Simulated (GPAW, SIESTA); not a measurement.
A SIESTA input for a self-consistent single point of YAl₂Ge₂ (P1, 5 atoms in the cell) (DFT, GGA PBEsol, numerical atomic orbitals TZP, PseudoDojo PBEsol standard norm-conserving potentials (rewritten from UPF to PSML)):

```
# files in the folder: Y.psml Al.psml Ge.psml (PseudoDojo PBEsol standard)
SystemName  Y(AlGe)2
SystemLabel Y(AlGe)2

NumberOfAtoms                5
NumberOfSpecies              3
%block ChemicalSpeciesLabel
  1 39 Y
  2 13 Al
  3 32 Ge
%endblock ChemicalSpeciesLabel
LatticeConstant              1.0 Ang
%block LatticeVectors
     4.205043000    0.000000000    0.000000000
    -2.102521000    3.641674000    0.000000000
     0.000000000    0.000000000    6.489031000
%endblock LatticeVectors
AtomicCoordinatesFormat      Fractional
%block AtomicCoordinatesAndAtomicSpecies
     0.001830000    0.005232000    0.004134000  1
     0.665171000    0.333104000    0.346988000  2
     0.331222000    0.666455000    0.647682000  2
     0.668203000    0.337012000    0.742384000  3
     0.333575000    0.658197000    0.258812000  3
%endblock AtomicCoordinatesAndAtomicSpecies

XC.functional                GGA
XC.authors                   PBEsol
PAO.BasisSize                TZP
PAO.EnergyShift              0.01 Ry
MeshCutoff                   400 Ry
%block kgrid.MonkhorstPack
    5   0   0  0.0
    0   5   0  0.0
    0   0   3  0.0
%endblock kgrid.MonkhorstPack
OccupationFunction           FD
ElectronicTemperature        100.0 meV

MaxSCFIterations             150
SCF.Mixer.Method             Pulay
SCF.Mixer.Weight             0.2
SCF.Mixer.History            6
SCF.DM.Tolerance             1.0E-04
Diag.ParallelOverK           true
WriteForces                  true
```

Question: Give the GPAW input for the same structure, mesh, smearing and functional.

Answer: This is the input that was run; spellings and numerical settings could be chosen otherwise.

```python
from ase import Atoms
from ase.units import GPa
from gpaw import GPAW, PW, FermiDirac

atoms = Atoms(['Y', 'Al', 'Al', 'Ge', 'Ge'],
              cell=[[4.205043, 0.000000, 0.000000],
                    [-2.102521, 3.641674, 0.000000],
                    [0.000000, 0.000000, 6.489031]],
              scaled_positions=[[0.001830, 0.005232, 0.004134],
                                [0.665171, 0.333104, 0.346988],
                                [0.331222, 0.666455, 0.647682],
                                [0.668203, 0.337012, 0.742384],
                                [0.333575, 0.658197, 0.258812]],
              pbc=True)

calc = GPAW(mode=PW(600),
            xc='PBEsol',
            kpts=(5, 5, 3),
            occupations=FermiDirac(0.1),
            nbands=-11,
            convergence={'density': 1e-05},
            symmetry={'symmorphic': False, 'tolerance': 0.0005},
            maxiter=150)

atoms.calc = calc

energy = atoms.get_potential_energy()
print('Energy (eV):', round(energy, 6))
forces = atoms.get_forces()
print('Forces (eV/Ang):')
print(forces.round(5))
stress = atoms.get_stress()
print('Stress (GPa, Voigt):', (stress / GPa).round(4))
```

Basis settings and potentials, where a program has them, do not carry over. This input uses DFT PBEsol, plane waves, GPAW PAW datasets PBEsol (made by gpaw-setup).

The starting cell comes from a database of computed structures (which also holds hypothetical and non-ambient phases and stackings), without a prior relaxation at this level. Its atoms were displaced at random from the sites of space group no. 164. For this run, on top of that: lattice scaled by 0.98.
